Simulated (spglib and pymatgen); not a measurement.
Space group R-3m, hexagonal axes (No. 166); a = b = 3.495 Å, c = 17.513 Å, α = β = 90.00°, γ = 120.00°

```tsv
atom	site	symmetry	x	y	z
Lu	6c	3m	0.0000	0.0000	0.2408
C	3b	-3m	0.0000	0.0000	0.5000
```

**Question.** List all atoms of the conventional cell.

**Answer.** 9 atoms, in fractional coordinates:

```
atom       x       y       z
----  ------  ------  ------
Lu    0.0000  0.0000  0.2408
Lu    0.0000  0.0000  0.7592
Lu    0.3333  0.6667  0.4259
Lu    0.3333  0.6667  0.9075
Lu    0.6667  0.3333  0.0925
Lu    0.6667  0.3333  0.5741
C     0.0000  0.0000  0.5000
C     0.3333  0.6667  0.1667
C     0.6667  0.3333  0.8333
```

The structure is the DFT-relaxed one (GGA, GGA+U or r2SCAN) of Materials Project entry mp-1222310. Analysis: spglib and pymatgen, 0.01 Å.
